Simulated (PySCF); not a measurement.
Worked example: oscillator strength and radiative lifetime

Al2(mu-Cl)2(H)4 (Al2Cl2H4), SMILES [AlH2][Cl].[AlH2][Cl] (of the two monomers; the molecule is their bridged dimer), neutral, multiplicity 1.

Geometry: PBE0-D3(BJ)/def2-SVP. The isomer is the one that the SMILES or the coordinates give; other isomers of the formula were not compared.

TDA-M06-2X/def2-SVPD (PySCF 2.14.0) puts the first singlet state with f over 0.02 at 7.87 eV (vertical), with the transition dipole (-0.969, 0.000, 0.000) in atomic units.

### Question
Find the oscillator strength, the wavelength and the radiative lifetime that this transition would have in vacuum if emission retraced absorption.

### Answer

|μ|² = 0.9390 au, so |μ| = 2.46 D. ΔE = 7.87/27.211 = 0.2892 hartree. f = (2/3) ΔE |μ|² = 0.181 (the program prints 0.181).
λ = 1239.84/7.87 = 158 nm; ν = 63476 cm⁻¹.
Einstein's coefficient A = 0.6670 ν² f s⁻¹ (ν in cm⁻¹) = 4.9e8 s⁻¹, so τ = 1/A = 2.1 ns. This state is S6; the lower singlets have f = 0.000, 0.000, 0.000, 0.016, 0.000. The figure is the radiative limit of this one transition; relaxation, internal conversion, crossing to triplets and a medium change what is measured.
